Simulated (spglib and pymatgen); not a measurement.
Space group P-3m1 (No. 164); a = b = 3.253 Å, c = 13.617 Å, α = β = 90.00°, γ = 120.00°

```tsv
atom	site	symmetry	x	y	z
Mo	2c	3m.	0.0000	0.0000	0.2591
Se	2d	3m.	0.3333	0.6667	0.1351
S	2d	3m.	0.3333	0.6667	0.3706
```

Which lines does a powder of this crystal give with Cu Kα radiation (λ = 1.54184 Å)?

Simulated powder pattern, Cu Kα, λ = 1.54184 Å (kinematic, ideal powder, no thermal factors, no anomalous dispersion; the 30 strongest lines at most, above 1 %, up to 2θ = 90°):

| 2θ (°) | I/Imax (%) | hkl |
|---|---|---|
| 6.49 | 17 | (0001) |
| 13.00 | 100 | (0002) |
| 19.56 | 1.6 | (0003) |
| 31.77 | 4.9 | (1 0 -1 0) |
| 32.46 | 31 | (1 0 -1 1)+(0 1 -1 1) |
| 32.89 | 1.7 | (0005) |
| 34.46 | 46 | (1 0 -1 2)+(0 1 -1 2) |
| 37.58 | 17 | (0 1 -1 3)+(1 0 -1 3) |
| 39.71 | 1.7 | (0006) |
| 41.61 | 61 | (1 0 -1 4)+(0 1 -1 4) |
| 46.38 | 14 | (0 1 -1 5)+(1 0 -1 5) |
| 46.69 | 2.4 | (0007) |
| 51.73 | 19 | (0 1 -1 6)+(1 0 -1 6) |
| 53.86 | 7.3 | (0008) |
| 56.59 | 23 | (1 1 -2 0) |
| 57.58 | 1.7 | (1 0 -1 7)+(0 1 -1 7) |
| 58.34 | 12 | (1 1 -2 2) |
| 63.90 | 1.6 | (0 1 -1 8)+(1 0 -1 8) |
| 66.78 | 3.6 | (0 2 -2 1)+(2 0 -2 1) |
| 67.97 | 6.1 | (0 2 -2 2)+(2 0 -2 2) |
| 68.96 | 1.9 | (0 0 0 10) |
| 69.94 | 2.6 | (2 0 -2 3)+(0 2 -2 3) |
| 70.67 | 5.8 | (1 0 -1 9)+(0 1 -1 9) |
| 71.35 | 1.7 | (1 1 -2 6) |
| 72.65 | 11 | (0 2 -2 4)+(2 0 -2 4) |
| 76.08 | 3.3 | (2 0 -2 5)+(0 2 -2 5) |
| 76.32 | 3.4 | (1 1 -2 7) |
| 80.21 | 5.2 | (2 0 -2 6)+(0 2 -2 6) |
| 81.93 | 13 | (1 1 -2 8) |
| 85.72 | 2.4 | (0 1 -1 11)+(1 0 -1 11) |

Coordinates from mp-1221404 of the Materials Project (computed, not measured). (spglib and pymatgen; tolerance 0.01 Å.)
